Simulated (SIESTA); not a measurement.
SIESTA 5.4.2, DFT, PBE, numerical atomic orbitals DZP, PseudoDojo PBE standard norm-conserving (rewritten from UPF to PSML): Ca4Bi2O, supercell, atoms displaced (from the phase in space group 139, mp-551873) (OCa4Bi2), 7 atoms. Basis and mesh were picked for this test and aren't claimed converged.

```json
{
 "cell": "8.93, 8.93, 8.93 Å; 149.1, 149.1, 44.2°",
 "distance_to_the_nearest_atom": "2.35 to 3.28 Å",
 "task": "scf",
 "k mesh": "4×4×4",
 "PAO.BasisSize": "DZP",
 "PAO.EnergyShift": "0.01 Ry",
 "MeshCutoff": "300 Ry",
 "ElectronicTemperature": "300 K",
 "MaxSCFIterations": "200",
 "SCF.DM.Tolerance": "0.0001",
 "Diag.ParallelOverK": "true",
 "SolutionMethod": "diagon (default)",
 "Diag.Algorithm": "Divide-and-Conquer (default)",
 "SCF.H.Tolerance": "0.001 eV (default)",
 "k-points": "44",
 "basis_orbitals": "85",
 "electrons": "76",
 "real_space_mesh": "80×80×64"
}
```

Settings of this run: SCF.Mixer.Method = linear, SCF.Mixer.Weight = 0.25, SCF.Mixer.History = 6, SCF.Mix = Hamiltonian, SCF.Mix.First = true, SCF.Mixer.Restart = 0; 2 ranks.

```
iteration  FreeEng (eV)     dDmax  dHmax (eV)
---------  ------------  --------  ----------
1          -9109.426358  1.629627   14.386354
2          -9113.167662  0.251393    2.583451
3          -9113.461857  0.041745    1.469067
4          -9113.526490  0.026369    0.996816
5          -9113.553940  0.017071    0.670038
6          -9113.566444  0.011251    0.451013
7          -9113.572216  0.007671    0.304737
8          -9113.574900  0.005508    0.207120
9          -9113.576155  0.003955    0.141002
10         -9113.576745  0.002836    0.096132
11         -9113.577023  0.002030    0.065629
12         -9113.577155  0.001451    0.044862
13         -9113.577218  0.001037    0.030704
14         -9113.577247  0.000741    0.021040
15         -9113.577262  0.000529    0.014435
16         -9113.577268  0.000378    0.009917
17         -9113.577272  0.000270    0.006822
18         -9113.577273  0.000193    0.004700
19         -9113.577274  0.000138    0.003242
20         -9113.577275  0.000099    0.002241
21         -9113.577275  0.000071    0.001551
22         -9113.577275  0.000051    0.001075
23         -9113.577275  0.000036    0.000747
```

It converged after 23 SCF iterations.

Which change of one setting makes this cycle converge in far fewer steps?

One answer among several that fit: SCF.Mixer.Method = Pulay (11 SCF iterations) or SCF.Mixer.Method = Broyden (12 SCF iterations), all else kept. The first change moves the result by: energy equal as printed, forces (largest component) 0.092 meV/Å, pressure under 0.001 GPa. Counts are of single runs.
